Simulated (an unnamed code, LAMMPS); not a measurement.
# Structural relaxation of glassy 63GeO2-37Al2O3 (mol %) (112 atoms), part 2 of 3

How does glassy 63GeO2-37Al2O3 (mol %) (112 atoms) relax, and what do bonds, charges and levels look like afterwards?

unnamed code; Kohn-Sham DFT, PBE, PAW (set soft_2), plane waves.

The cell: 19 Ge, 22 Al and 71 O. The quench rate of 20 K/ps far exceeds what a furnace or splat quench reaches. The starting topology of bonds comes from the classical model. The Brillouin zone is sampled at Γ only, in a cell whose shortest periodic width is 11 Å.

So far. Step 3 (Single point at the start): Neighbours are counted within 2.27 Å (O-Al), 2.12 Å (O-Ge).

## (4) Relaxation

With the cell held, the atoms are moved downhill towards a nearby minimum.

Contents of input.yaml:

```yaml
crystal:
  lattice:
    - [11.36008, 0.0, 0.0]
    - [0.0, 11.36008, 0.0]
    - [0.0, 0.0, 11.36008]
  atoms:
    [... the 112 atom lines of step 3 ...]
kpoints:
  mp_grid: { grid: [1, 1, 1] }
hamiltonian:
  xc: pbe
scf:
  occupations: { method: fixed }
output:
  forces: true
relax:
  f_tol: 0.05
  max_steps: 200
```

Run with:

```
> dft run input.yaml --threads 4 --pin off --max-ram 8192MiB --backend cpu --events-out ev --progress --plain --runs-dir out
```

Numbers of over 12 decimals in the logs are rounded to 6 here.

Output:

```text
[...]
Crystal: 112 atoms, lattice volume = 1466.034 Å³
Basis set: ecut = 420 eV, 28545 PW (Γ), exchange–correlation on 160×160×160 points (8 copies of the dense FFT grid, shifted against one another)
Bands: 491, of which v1, the nominal top of the filled ones, is band 379 counted from 1 (378 counted from 0)
Symmetry: 1 space group operations
[...]
k-points: 1
[...]
SCF iter   1: F=—  HF=-133768.796671 eV  |F-HF|=—  |Δ(HF+E_count)|=         —  Δρ=2.67e-3  dr2=1.55e-1  ethr=1.77e-3  ⟨swp⟩=5.0  Hψ=1491  notcnv=0  defer=109
[...]
SCF iter   6: F=-133768.780623 eV  HF=-133768.780620 eV  |F-HF|=3.49e-6  |Δ(HF+E_count)|=   2.56e-5  Δρ=3.30e-5  dr2=1.54e-5  ethr=8.25e-9  ⟨swp⟩=2.0  Hψ=1627  notcnv=0
SCF 1 converged in 6 iterations: F = -133768.780623 eV  dr2 = 1.54e-5
[...]
relax step   1: F+E_penalty+E_count = -133768.78062332 eV  Δ(F+E_penalty+E_count) = +0.000e0 eV  max|allowed force component| = 5.117e0 eV/Å  Δτ_max = 0.0000 Å  (6 SCF iters, dr2 threshold 6.25e-5 eV, accepted)
[...]
relax step   2: F+E_penalty+E_count = -133774.53618189 eV  Δ(F+E_penalty+E_count) = -5.756e0 eV  max|allowed force component| = 2.886e0 eV/Å  Δτ_max = 0.1717 Å  (7 SCF iters, dr2 threshold 1.00e-4 eV, accepted)
[...]
relax step   3: F+E_penalty+E_count = -133778.27091539 eV  Δ(F+E_penalty+E_count) = -3.735e0 eV  max|allowed force component| = 5.414e-1 eV/Å  Δτ_max = 0.1970 Å  (7 SCF iters, dr2 threshold 1.00e-4 eV, accepted)
relax step   4: F+E_penalty+E_count = -133779.16740634 eV  Δ(F+E_penalty+E_count) = -8.965e-1 eV  max|allowed force component| = 4.488e-1 eV/Å  Δτ_max = 0.2000 Å  (7 SCF iters, dr2 threshold 1.83e-5 eV, accepted)
relax step   5: F+E_penalty+E_count = -133779.69045797 eV  Δ(F+E_penalty+E_count) = -5.231e-1 eV  max|allowed force component| = 2.714e-1 eV/Å  Δτ_max = 0.2000 Å  (8 SCF iters, dr2 threshold 1.26e-5 eV, accepted)
relax step   6: F+E_penalty+E_count = -133779.94061608 eV  Δ(F+E_penalty+E_count) = -2.502e-1 eV  max|allowed force component| = 2.452e-1 eV/Å  Δτ_max = 0.2000 Å  (7 SCF iters, dr2 threshold 2.69e-5 eV, accepted)
relax step   7: F+E_penalty+E_count = -133780.10525053 eV  Δ(F+E_penalty+E_count) = -1.646e-1 eV  max|allowed force component| = 2.514e-1 eV/Å  Δτ_max = 0.1964 Å  (7 SCF iters, dr2 threshold 2.20e-5 eV, accepted)
relax step   8: F+E_penalty+E_count = -133780.35156671 eV  Δ(F+E_penalty+E_count) = -2.463e-1 eV  max|allowed force component| = 4.542e-1 eV/Å  Δτ_max = 0.2000 Å  (7 SCF iters, dr2 threshold 5.16e-5 eV, accepted)
relax step   9: F+E_penalty+E_count = -133780.52659817 eV  Δ(F+E_penalty+E_count) = -1.750e-1 eV  max|allowed force component| = 9.588e-1 eV/Å  Δτ_max = 0.1924 Å  (7 SCF iters, dr2 threshold 1.00e-4 eV, accepted)
relax step  10: F+E_penalty+E_count = -133780.78930264 eV  Δ(F+E_penalty+E_count) = -2.627e-1 eV  max|allowed force component| = 2.870e-1 eV/Å  Δτ_max = 0.2000 Å  (6 SCF iters, dr2 threshold 1.00e-4 eV, accepted)
relax step  11: F+E_penalty+E_count = -133780.82459313 eV  Δ(F+E_penalty+E_count) = -3.529e-2 eV  max|allowed force component| = 7.419e-1 eV/Å  Δτ_max = 0.1939 Å  (8 SCF iters, dr2 threshold 7.38e-6 eV, accepted)
relax step  12: F+E_penalty+E_count = -133780.93425939 eV  Δ(F+E_penalty+E_count) = -1.097e-1 eV  max|allowed force component| = 3.485e-1 eV/Å  Δτ_max = 0.2000 Å  (6 SCF iters, dr2 threshold 4.93e-5 eV, accepted)
relax step  13: F+E_penalty+E_count = -133780.97304475 eV  Δ(F+E_penalty+E_count) = -3.879e-2 eV  max|allowed force component| = 2.368e-1 eV/Å  Δτ_max = 0.2000 Å  (7 SCF iters, dr2 threshold 2.68e-5 eV, accepted)
relax step  14: F+E_penalty+E_count = -133781.01246086 eV  Δ(F+E_penalty+E_count) = -3.942e-2 eV  max|allowed force component| = 2.493e-1 eV/Å  Δτ_max = 0.0768 Å  (6 SCF iters, dr2 threshold 1.24e-5 eV, accepted)
relax step  15: F+E_penalty+E_count = -133781.08265281 eV  Δ(F+E_penalty+E_count) = -7.019e-2 eV  max|allowed force component| = 4.779e-1 eV/Å  Δτ_max = 0.1962 Å  (7 SCF iters, dr2 threshold 2.87e-5 eV, accepted)
relax step  16: F+E_penalty+E_count = -133781.17301661 eV  Δ(F+E_penalty+E_count) = -9.036e-2 eV  max|allowed force component| = 4.368e-1 eV/Å  Δτ_max = 0.0726 Å  (6 SCF iters, dr2 threshold 1.00e-4 eV, accepted)
relax step  17: F+E_penalty+E_count = -133781.34876565 eV  Δ(F+E_penalty+E_count) = -1.757e-1 eV  max|allowed force component| = 2.593e-1 eV/Å  Δτ_max = 0.2000 Å  (6 SCF iters, dr2 threshold 1.00e-4 eV, accepted)
relax step  18: F+E_penalty+E_count = -133781.45830977 eV  Δ(F+E_penalty+E_count) = -1.095e-1 eV  max|allowed force component| = 1.165e-1 eV/Å  Δτ_max = 0.2000 Å  (7 SCF iters, dr2 threshold 2.37e-5 eV, accepted)
relax step  19: F+E_penalty+E_count = -133781.49590400 eV  Δ(F+E_penalty+E_count) = -3.759e-2 eV  max|allowed force component| = 3.343e-1 eV/Å  Δτ_max = 0.1933 Å  (8 SCF iters, dr2 threshold 2.74e-6 eV, accepted)
relax step  20: F+E_penalty+E_count = -133781.54196605 eV  Δ(F+E_penalty+E_count) = -4.606e-2 eV  max|allowed force component| = 3.174e-1 eV/Å  Δτ_max = 0.2000 Å  (7 SCF iters, dr2 threshold 2.26e-5 eV, accepted)
relax step  21: F+E_penalty+E_count = -133781.53787207 eV  Δ(F+E_penalty+E_count) = +4.094e-3 eV  max|allowed force component| = 1.735e-1 eV/Å  Δτ_max = 0.2000 Å  (7 SCF iters, dr2 threshold 9.08e-5 eV, rejected (line search))
relax step  22: F+E_penalty+E_count = -133781.55814940 eV  Δ(F+E_penalty+E_count) = -1.618e-2 eV  max|allowed force component| = 1.551e-1 eV/Å  Δτ_max = 0.0981 Å  (9 SCF iters, accepted)
relax step  23: F+E_penalty+E_count = -133781.56773990 eV  Δ(F+E_penalty+E_count) = -9.591e-3 eV  max|allowed force component| = 3.844e-2 eV/Å  Δτ_max = 0.0689 Å  (6 SCF iters, dr2 threshold 5.75e-6 eV, accepted)
[...]
relax step  24: F+E_penalty+E_count = -133781.56774071 eV  Δ(F+E_penalty+E_count) = -8.051e-7 eV  max|allowed force component| = 3.928e-2 eV/Å  Δτ_max = 0.0000 Å  (4 SCF iters, accepted)
SCF converged after 4 iterations
Free energy (F): -133781.567741 eV
[...]
Internal energy: -133781.567741 eV  (E = F + TS)
E sigma→0 (E₀):  -133781.567741 eV
Fermi energy:    4.202782 eV
[...]
--- Forces (eV/Å), atoms counted from 1 ---
  atom   1  Ge     0.00531088    -0.03082398    -0.01010673
  atom   2  Ge    -0.01056059    -0.00081620     0.02428991
  atom   3  Ge     0.00564829     0.01057871     0.00186281
  atom   4  Ge     0.00377001    -0.00357370    -0.00520364
  atom   5  Ge     0.01040251    -0.00628889    -0.00364127
  atom   6  Ge     0.02418066    -0.02401150     0.00679646
  atom   7  Ge     0.01365008     0.00396918     0.00087636
  atom   8  Ge     0.01023692     0.00645868     0.00017929
  atom   9  Ge    -0.00262867     0.00233325    -0.01090493
  atom  10  Ge     0.03236570    -0.00011804     0.02376599
  atom  11  Ge     0.02204077     0.00488685     0.00713727
  atom  12  Ge     0.02128850     0.02182919     0.00843550
  atom  13  Ge    -0.01533930    -0.00849067     0.01874503
  atom  14  Ge     0.00511862    -0.02321811    -0.03928248
[...]
atom 111  O     -0.00250307     0.00082452     0.01153943
  atom 112  O     -0.00085189     0.00820812     0.00927183
  max |Σ_I F_I| component: 1.73e-4 eV/Å
--- Relaxed structure (24 steps of the walk, 23 accepted, 0 SCFs on fresh bases) ---
  F+E_penalty+E_count = -133781.56774071 eV   max|allowed force component| = 3.928e-2 eV/Å
  atoms:
    - { symbol: Ge, position: [0.070044, 0.192393, 0.205034] }
    - { symbol: Ge, position: [0.087229, 0.786646, 0.039602] }
    - { symbol: Ge, position: [0.652145, 0.135718, 0.677102] }
    - { symbol: Ge, position: [0.493494, 0.518120, 0.109566] }
[...]
- { symbol: O, position: [0.978313, 0.832303, 0.329974] }
```

Wall time 6.3 min (4 threads of Arm Neoverse V2, shared host); peak memory 2 GiB.

Step by step (22 of 24):

| step | energy less that of the first step (eV) | largest force component (eV/Å) |
| --- | --- | --- |
| 1 | 0.0000 | 5.1168 |
| 2 | -5.7556 | 2.8860 |
| 3 | -9.4903 | 0.5414 |
| 4 | -10.3868 | 0.4488 |
| 5 | -10.9098 | 0.2714 |
| 6 | -11.1600 | 0.2452 |
| 8 | -11.5709 | 0.4542 |
| 9 | -11.7460 | 0.9588 |
| 10 | -12.0087 | 0.2870 |
| 11 | -12.0440 | 0.7419 |
| 12 | -12.1536 | 0.3485 |
| 13 | -12.1924 | 0.2368 |
| 14 | -12.2318 | 0.2493 |
| 15 | -12.3020 | 0.4779 |
| 16 | -12.3924 | 0.4368 |
| 17 | -12.5681 | 0.2593 |
| 19 | -12.7153 | 0.3343 |
| 20 | -12.7613 | 0.3174 |
| 21 | -12.7572 | 0.1735 |
| 22 | -12.7775 | 0.1551 |
| 23 | -12.7871 | 0.0384 |
| 24 | -12.7871 | 0.0393 |

Relaxation step 21 was tried and not accepted.

The atoms that moved most (Å):

| atom | dx | dy | dz | length |
| --- | --- | --- | --- | --- |
| O69 | -0.725 | -0.027 | 0.410 | 0.834 |
| O59 | 0.486 | 0.635 | -0.218 | 0.829 |
| Al29 | 0.793 | 0.195 | -0.073 | 0.820 |
| Al30 | -0.226 | -0.125 | 0.718 | 0.763 |
| O70 | -0.191 | -0.014 | -0.732 | 0.757 |
| O62 | 0.306 | 0.565 | 0.320 | 0.718 |
| O91 | -0.324 | 0.491 | -0.270 | 0.648 |
| O100 | -0.269 | 0.570 | 0.041 | 0.631 |

The relaxation changed the energy by -114 meV/atom, and atoms moved by 0.39 Å r.m.s., 0.83 Å at most.

## (5) Distances and neighbours after relaxation

Bonds before and after, by the cutoffs listed below:

```
pair  bonds before  bonds after  mean before (Å)  mean after (Å)  spread before (Å)  spread after (Å)
O-Al            90           97            1.779           1.842              0.119             0.118
O-Ge            78           79            1.743           1.798              0.079             0.069
```

Density 3.52 g/cm³, 13.09 Å³ an atom.

Pair distribution functions g(r), in bins of 0.2 Å:

```
r (Å)  total   O-O  O-Al  O-Ge  Al-Al  Al-Ge  Ge-Ge
 1.60   0.03  0.00  0.13  0.00   0.00   0.00   0.00
 1.80   4.37  0.00  8.89  9.96   0.00   0.00   0.00
 2.00   0.50  0.00  1.45  0.67   0.00   0.00   0.00
 2.20   0.06  0.00  0.23  0.00   0.00   0.00   0.00
 2.40   0.25  0.46  0.19  0.08   0.00   0.00   0.00
 2.60   0.58  1.13  0.22  0.07   1.36   0.00   0.00
 2.80   1.38  3.12  0.14  0.06   1.55   0.17   0.00
 3.00   1.58  2.88  0.28  0.23   2.60   2.32   1.74
 3.20   1.05  1.01  0.68  0.42   2.82   3.24   2.18
 3.40   1.04  0.79  0.94  1.05   1.91   1.83   2.46
 3.60   0.73  0.52  1.01  0.78   0.95   0.66   0.73
 3.80   0.87  0.43  1.36  1.46   0.33   0.39   0.00
 4.00   0.94  0.67  1.28  1.27   0.16   0.78   0.59
 4.20   1.03  0.57  1.57  1.49   0.28   1.10   0.19
 4.40   1.20  0.70  1.56  2.05   0.50   0.57   0.82
 4.60   1.00  0.77  1.24  1.19   0.79   1.11   0.91
 4.80   1.07  1.36  1.00  0.60   1.15   0.96   1.41
 5.00   0.95  1.21  0.58  0.56   1.24   1.46   1.81
 5.20   1.02  1.41  0.58  0.77   0.98   1.04   1.08
 5.40   1.04  1.45  0.67  0.80   0.66   1.01   0.66
 5.60   0.93  1.11  0.60  0.88   1.16   0.94   1.14
```

Bonds by pair of elements; cutoffs follow the first minimum of g(r), held within bounds set by covalent radii, and pairs that aren't listed don't count as bonded:

```csv
pair A-B,cutoff (Å),bonds,mean length (Å),spread (Å),shortest (Å),B about A,A about B
O-Al,2.38,97,1.84,0.118,1.70,1.37,4.41
O-Ge,2.23,79,1.80,0.069,1.71,1.11,4.16
```

How many atoms have how many bonded neighbours:

| element | mean | 2 | 3 | 4 | 5 | 6 |
| --- | --- | --- | --- | --- | --- | --- |
| Al | 4.41 | 0 | 0 | 14 | 7 | 1 |
| Ge | 4.16 | 0 | 0 | 17 | 1 | 1 |
| O | 2.48 | 38 | 32 | 1 | 0 | 0 |

Bond angles, per cent of each kind in bins of 5°:

| angle (°) | O-Al-O | O-Ge-O | Al-O-Ge | Al-O-Al | Ge-O-Ge |
| --- | --- | --- | --- | --- | --- |
| 70–75 | 1.2 | 0.8 | 0.0 | 0.0 | 0.0 |
| 75–80 | 6.5 | 1.6 | 0.0 | 1.8 | 0.0 |
| 80–85 | 5.9 | 1.6 | 0.0 | 0.0 | 0.0 |
| 85–90 | 5.3 | 5.5 | 0.0 | 1.8 | 0.0 |
| 90–95 | 9.5 | 3.9 | 1.5 | 14.8 | 0.0 |
| 95–100 | 11.2 | 8.7 | 7.7 | 13.0 | 0.0 |
| 100–105 | 13.6 | 15.7 | 3.1 | 3.7 | 0.0 |
| 105–110 | 7.7 | 18.9 | 1.5 | 3.7 | 4.8 |
| 110–115 | 9.5 | 22.0 | 13.8 | 13.0 | 4.8 |
| 115–120 | 8.9 | 10.2 | 12.3 | 7.4 | 19.0 |
| 120–125 | 5.3 | 3.1 | 12.3 | 9.3 | 9.5 |
| 125–130 | 3.5 | 1.6 | 13.8 | 7.4 | 4.8 |
| 130–135 | 1.8 | 2.4 | 9.2 | 5.6 | 19.0 |
| 135–140 | 0.6 | 0.0 | 9.2 | 9.3 | 0.0 |
| 140–145 | 2.4 | 0.8 | 4.6 | 0.0 | 9.5 |
| 145–150 | 1.2 | 0.0 | 7.7 | 3.7 | 4.8 |
| 150–155 | 1.2 | 0.8 | 3.1 | 0.0 | 9.5 |
| 155–160 | 1.2 | 0.0 | 0.0 | 0.0 | 9.5 |
| 160–165 | 1.2 | 2.4 | 0.0 | 1.8 | 4.8 |
| 165–170 | 0.6 | 0.0 | 0.0 | 1.8 | 0.0 |
| 170–175 | 1.2 | 0.0 | 0.0 | 1.8 | 0.0 |
| 175–180 | 0.6 | 0.0 | 0.0 | 0.0 | 0.0 |

Bond angles (no mean is given where the spread exceeds 20°):

```csv
angle,count,mean (°),spread (°)
O-Al-O,169,-,-
O-Ge-O,127,108,14.6
Al-O-Ge,65,124,14.6
Al-O-Al,54,-,-
Ge-O-Ge,21,134,16
```

Oxygen atoms by the number of network formers (Si, P, Ge, B, Al, As, Ga) bound to them:

```csv
network formers bound to O,O atoms,per cent
0,0,0
1,0,0
2,38,53.5
3,32,45.1
4,1,1.4
```

Network units: each former by its oxygen neighbours and how many of them bridge to another former:

```csv
former,O neighbours,bridging O,atoms
Ge,4,4,17
Ge,5,5,1
Ge,6,6,1
Al,4,4,14
Al,5,5,7
Al,6,6,1
```

Bond length by coordination (bonds to H left out):

```csv
element,coordination,atoms,mean bond length (Å)
Al,4,14,1.79
Al,5,7,1.90
Al,6,1,1.97
Ge,4,17,1.78
Ge,5,1,1.87
Ge,6,1,1.93
O,2,38,1.76
O,3,32,1.87
O,4,1,1.96
```

Rings of the network by King's shortest-path rule, up to 12 atoms, one path for each pair of neighbours; H, halogens, alkali and alkaline-earth atoms are left out, and the last column divides by all other atoms, bonded or not:

```csv
ring size (atoms),rings,per network atom
4,13,0.116
6,26,0.232
8,52,0.464
10,41,0.366
12,27,0.241
```

For some of the pairs, g(r) has its first main peak near 2.9 Å (O-O), 1.8 Å (O-Al), 1.8 Å (O-Ge) and 3.2 Å (Al-Ge). Counting bonds as in the table, 64 % of Al atoms have 4, 89 % of Ge atoms have 4 and 54 % of O atoms have 2 bonded neighbours. 54 % of the oxygens bridge two formers (Ge and Al) and 0 % are non-bridging; 45 % join three; 1 % join four. The commonest Al unit has 4 oxygens, 4 of them shared with other formers (14 of 22 atoms). Rings of 8 atoms are the most common (33 % of those counted); sizes run from 4 to 12, where the search stops.

[end of part 2 of 3]

[Logs are printed without paths, hosts, clocks, repeated set-up lines and the standing remarks that a program may print on its own settings, such as how far it seeks lower states.]

[Hosts, paths, dates, database ids (printed as entryN), source tags and the programs' standing remarks are cut or masked in the printed files.]
